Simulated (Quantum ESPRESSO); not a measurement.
Quantum ESPRESSO run on NiAl (P1, 2 atoms in the cell): self-consistent single point.

Method: PBE, SSSP 1.1.2 efficiency (PBE) pseudopotentials (plane waves; Quantum ESPRESSO).

The change in words: atoms moved at random. Reference geometry:
```xyz
2
Lattice="2.8900 0.0000 0.0000 0.0000 2.8900 0.0000 0.0000 0.0000 2.8900" Properties=species:S:1:pos:R:3 pbc="T T T"
Al     1.4450     1.4450     1.4450
Ni     0.0000     0.0000     0.0000
```

Reference input (self-consistent single point, DFT, PBE, plane waves, SSSP 1.1.2 efficiency (PBE) pseudopotentials): ecutwfc = 50 Ry; ecutrho = 400 Ry; occupations = smearing; smearing = gauss; degauss = 0.0099958 Ry; potentials = {Al: Al.pbe-n-kjpaw_psl.1.0.0.UPF, Ni: ni_pbe_v1.4.uspp.F.UPF}; K_POINTS = automatic 9 9 9 0 0 0; conv_thr = 1e-11 Ry. This run's input differs from it in these lines:

```diff
@@ -26,4 +26,4 @@
 ATOMIC_POSITIONS {crystal}
-Al    0.50000000    0.50000000    0.50000000
-Ni    0.00000000    0.00000000    0.00000000
+Al    0.50942700    0.49744000    0.50524500
+Ni   -0.00942700    0.00256000   -0.00524500
 K_POINTS {automatic}
```

Output (repeated stretches shortened):

```
     Self-consistent Calculation

     iteration #  1     ecut=    50.00 Ry     beta= 0.70

     total energy              =    -346.88607955 Ry
     estimated scf accuracy    <      54.60664768 Ry

     iteration #  2     ecut=    50.00 Ry     beta= 0.70

     total energy              =    -382.76001426 Ry
     estimated scf accuracy    <      76.91738900 Ry

     iteration #  3     ecut=    50.00 Ry     beta= 0.70

     total energy              =    -383.34705392 Ry
     estimated scf accuracy    <      14.19635661 Ry

   [... 20 blocks of this kind left out ...]

     iteration # 24     ecut=    50.00 Ry     beta= 0.70

     total energy              =    -382.87575074 Ry
     estimated scf accuracy    <          1.3E-10 Ry

     iteration # 25     ecut=    50.00 Ry     beta= 0.70
     End of self-consistent calculation

     Number of k-points >= 100: set verbosity='high' to print the bands.

     the Fermi energy is    13.6610 ev

!    total energy              =    -382.87575074 Ry
     estimated scf accuracy    <          9.1E-12 Ry
     smearing contrib. (-TS)   =      -0.00054955 Ry
     internal energy E=F+TS    =    -382.87520119 Ry

     convergence has been achieved in  25 iterations

     Forces acting on atoms (cartesian axes, Ry/au):

     atom    1 type  1   force =    -0.01231414    0.00337520   -0.00689877
     atom    2 type  2   force =     0.01231414   -0.00337520    0.00689877

     Total force =     0.020524     Total SCF correction =     0.000000

          total   stress  (Ry/bohr**3)                   (kbar)     P=        8.44
   0.00005164  -0.00000769   0.00001571            7.60       -1.13        2.31
  -0.00000769   0.00006155  -0.00000431           -1.13        9.05       -0.63
   0.00001571  -0.00000431   0.00005899            2.31       -0.63        8.68

   JOB DONE.
```

The run converged in 25 iterations. Against the reference run the free energy rises by 6.0 meV/atom, the pressure goes from 0.58 to 0.84 GPa and the largest force goes from 0.000 to 0.373 eV/Å.

The starting cell has typed, rounded lattice constants, without a prior relaxation at this level. For this run, on top of that: atoms moved at random. Spin polarisation is off.

Cost on one core of a shared machine: roughly 3 min.
